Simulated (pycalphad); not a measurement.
Computed with pycalphad from the COST 507 light-alloy database (1999), at 1 atm. No gas phase is included, though pure Mg would boil below 1650 K. The data set is of 1999 and partly superseded. Diffusion is slow at the low end, where real alloys seldom reach equilibrium.

Molar enthalpy of Mg-0.3541Al-0.4957Mn (wt.%) in equilibrium (SER reference):

```json
[
 {"T (K)": "1650", "H (kJ/mol)": "51.21", "phases": "liquid"},
 {"T (K)": "1570", "H (kJ/mol)": "48.47", "phases": "liquid"},
 {"T (K)": "1490", "H (kJ/mol)": "45.72", "phases": "liquid"},
 {"T (K)": "1410", "H (kJ/mol)": "42.98", "phases": "liquid"},
 {"T (K)": "1330", "H (kJ/mol)": "40.23", "phases": "liquid"},
 {"T (K)": "1250", "H (kJ/mol)": "37.48", "phases": "liquid"},
 {"T (K)": "1170", "H (kJ/mol)": "34.74", "phases": "liquid"},
 {"T (K)": "1090", "H (kJ/mol)": "31.99", "phases": "liquid"},
 {"T (K)": "1010", "H (kJ/mol)": "29.25", "phases": "liquid"},
 {"T (K)": "970", "H (kJ/mol)": "27.88", "phases": "liquid"},
 {"T (K)": "930", "H (kJ/mol)": "26.50", "phases": "liquid"},
 {"T (K)": "890", "H (kJ/mol)": "16.80", "phases": "hcp + β-Mn"},
 {"T (K)": "850", "H (kJ/mol)": "15.49", "phases": "hcp + β-Mn"},
 {"T (K)": "770", "H (kJ/mol)": "12.97", "phases": "hcp + β-Mn"},
 {"T (K)": "690", "H (kJ/mol)": "10.56", "phases": "hcp + β-Mn"},
 {"T (K)": "610", "H (kJ/mol)": "8.23", "phases": "hcp + AL8MN5_D810 + β-Mn"},
 {"T (K)": "530", "H (kJ/mol)": "5.98", "phases": "hcp + AL8MN5_D810"},
 {"T (K)": "450", "H (kJ/mol)": "3.81", "phases": "hcp + AL8MN5_D810"},
 {"T (K)": "370", "H (kJ/mol)": "1.70", "phases": "hcp + AL8MN5_D810 + AL11MN4"}
]
```

Cooling from 930 K to 890 K, across the freezing range, releases 9.7 kJ/mol, or 398 J/g. The slope is 34 J/(mol K) in the liquid and 33 J/(mol K) just below the solidus, where it includes any heat of precipitation. Liquidus 921 K, solidus 917 K. Changes were sought between steps of 40 K, so a narrower field can be missed.

Database names, with the compositions (at.%) that they take in these runs: AL8MN5_D810: Al 50-58 Mn 42-50; AL11MN4: Al 73 Mn 27.
